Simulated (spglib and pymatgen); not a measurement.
## Tb2MnSbO7 structure problem

```yaml
crystal:
  lattice:
    - [-3.57405, 3.74299, 5.19880]
    - [3.57405, -3.74299, 5.19880]
    - [3.57405, 3.74299, -5.19880]
  atoms:
    - { symbol: Tb, position: [0.00000, 0.50000, 0.00000] }
    - { symbol: Tb, position: [0.00000, 0.00000, 0.50000] }
    - { symbol: Tb, position: [0.00000, 0.50000, 0.50000] }
    - { symbol: Tb, position: [0.50000, 0.50000, 0.00000] }
    - { symbol: Mn, position: [0.50000, 0.00000, 0.00000] }
    - { symbol: Mn, position: [0.50000, 0.50000, 0.50000] }
    - { symbol: Sb, position: [0.50000, 0.00000, 0.50000] }
    - { symbol: Sb, position: [0.00000, 0.00000, 0.00000] }
    - { symbol: O, position: [0.87300, 0.62300, 0.25000] }
    - { symbol: O, position: [0.12700, 0.37700, 0.75000] }
    - { symbol: O, position: [0.82790, 0.07790, 0.75000] }
    - { symbol: O, position: [0.17210, 0.92210, 0.25000] }
    - { symbol: O, position: [0.41870, 0.66870, 0.75000] }
    - { symbol: O, position: [0.58130, 0.33130, 0.25000] }
    - { symbol: O, position: [0.84200, 0.66690, 0.76030] }
    - { symbol: O, position: [0.15800, 0.33310, 0.23970] }
    - { symbol: O, position: [0.40660, 0.08170, 0.73970] }
    - { symbol: O, position: [0.59340, 0.91830, 0.26030] }
    - { symbol: O, position: [0.15800, 0.91830, 0.82490] }
    - { symbol: O, position: [0.84200, 0.08170, 0.17510] }
    - { symbol: O, position: [0.59340, 0.33310, 0.67510] }
    - { symbol: O, position: [0.40660, 0.66690, 0.32490] }
```

Task: Give it as an XYZ file.

Result: 
```xyz
22
Lattice="-3.5741 3.7430 5.1988 3.5741 -3.7430 5.1988 3.5741 3.7430 -5.1988" Properties=species:S:1:pos:R:3 pbc="T T T"
Tb     1.7870    -1.8715     2.5994
Tb     1.7870     1.8715    -2.5994
Tb     3.5741     0.0000     0.0000
Tb     0.0000     0.0000     5.1988
Mn    -1.7870     1.8715     2.5994
Mn     1.7870     1.8715     2.5994
Sb     0.0000     3.7430     0.0000
Sb     0.0000     0.0000     0.0000
O      0.0000     1.8715     6.4777
O      3.5741     1.8715    -1.2789
O      0.0000     5.6145     0.8100
O      3.5741    -1.8715     4.3888
O      3.5741     1.8715     1.7541
O      0.0000     1.8715     3.4447
O      2.0915     3.5012     3.8918
O      1.4825     0.2418     1.3070
O      1.4825     3.9848    -1.3070
O      2.0915    -0.2418     6.5058
O      5.6656     0.2418     1.3070
O     -2.0915     3.5012     3.8918
O      1.4825     3.5012     1.3070
O      2.0915     0.2418     3.8918
```

Structure: Materials Project mp-1217713, relaxed with DFT. (spglib and pymatgen; tolerance 0.01 Å.)
